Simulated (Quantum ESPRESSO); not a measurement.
# Ca3AsBr3 (Pm-3m) under strain

```xyz
7
Lattice="5.9325 0.0000 0.0000 0.0000 5.9325 0.0000 0.0000 0.0000 5.9325" Properties=species:S:1:pos:R:3 pbc="T T T"
Ca     2.9662     0.0000     0.0000
Ca     0.0000     2.9662     0.0000
Ca     0.0000     0.0000     2.9662
As     0.0000     0.0000     0.0000
Br     0.0000     2.9662     2.9662
Br     2.9662     0.0000     2.9662
Br     2.9662     2.9662     0.0000
```
The cell was made here from a computed Materials Project entry: atoms relaxed in the unchanged cell (PBE without dispersion, pw.x of a modified build of Quantum ESPRESSO, symmetry kept). The parent is Ca3AsBr3 in Pm-3m; whether this form has been observed was not checked. Stability against distortions was not tested.

The last row's change in full: strained by +2 % along the cube axis and by -1 % across it, atoms relaxed (PBE, pw.x of Quantum ESPRESSO); the other rows go along the same path.

Method: field gradients by a PBE PAW density (pw.x of Quantum ESPRESSO, JTH datasets) with the all-electron reconstruction of Petrilli and co-workers, 20 Ha, k-mesh 4×4×4 through Γ. Values are those of the named site's first atom. Cores are frozen. Against all-electron runs on small test molecules, this scheme's |Vzz| missed by −8 % on As, −5 % on Br. Ca had no test against all-electron runs. The structure is static (0 K, no zero-point motion).

Unchanged cell: Vzz Ca1 (a.u.) = -0.427, Vzz Ca2 (a.u.) = -0.427, Vzz As (a.u.) = 0.000, Vzz Br1 (a.u.) = -1.274, Vzz Br2 (a.u.) = -1.274.

Question: How do these values move along the path (axial strain (%): -2, +2)?

Answer: 
```
axial strain (%)  Vzz Ca1 (a.u.)  Vzz Ca2 (a.u.)  Vzz As (a.u.)  Vzz Br1 (a.u.)  Vzz Br2 (a.u.)
----------------  --------------  --------------  -------------  --------------  --------------
-2                        -0.371          -0.538         -0.236          -1.232          -1.345
0                         -0.427          -0.427          0.000          -1.274          -1.274
+2                        -0.480          -0.320          0.225          -1.306          -1.197
```

As single numbers, gradients under 0.02 a.u. lie near what cutoff and mesh leave (some 0.003 a.u. in our sweeps); these rows share cutoff and mesh counts, so their differences are steadier.
